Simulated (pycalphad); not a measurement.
Source of the numbers: pycalphad with the COST 507 light-alloy database (1999); pressure 1 atm. These are 1990s assessments: newer ones move some temperatures and phases. Kinetics are ignored, which matters at the lower temperatures.

Q: How does the equilibrium phase assembly of Cu-6.1Cr (at.%) change on cooling from 1977 °C to 252 °C?

A: 
```
T (°C)  phases above  phases below
------  ------------  ------------
1313.8        liquid  bcc + liquid
1074.8  bcc + liquid     bcc + fcc
```
Changes were sought between steps of 75 K, so a narrower field can be missed.
